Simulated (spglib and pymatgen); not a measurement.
# TlAgTe in Pnma

Space group Pnma (No. 62); a = 8.7601 Å, b = 4.9080 Å, c = 7.9593 Å, α = β = γ = 90.00°

| atom | site | symmetry | x | y | z |
|---|---|---|---|---|---|
| Tl | 4c | .m. | 0.4872 | 0.2500 | 0.3190 |
| Ag | 4c | .m. | 0.1686 | 0.2500 | 0.5870 |
| Te | 4c | .m. | 0.1865 | 0.7500 | 0.4028 |

Question: Describe the stacking of atomic layers parallel to (011) and the surface mesh of an ideal cut.

Answer: Surface mesh 8.760 Å × 9.351 Å, angle 90.0°, area 81.91 Å². The stacking repeats (up to a lateral shift) every 4.178 Å. Layers (atoms within 0.1 Å grouped), per mesh:

| layer | height (Å) | atoms | gap to next (Å) |
|---|---|---|---|
| 1 | 0.02 | Te2 Ag2 | 1.14 |
| 2 | 1.16 | Tl2 | 0.58 |
| 3 | 1.74 | Tl2 | 1.14 |
| 4 | 2.88 | Ag2 Te2 | 1.32 |

Coordinates from mp-5874 of the Materials Project (computed, not measured). Analysis: spglib and pymatgen, 0.01 Å.
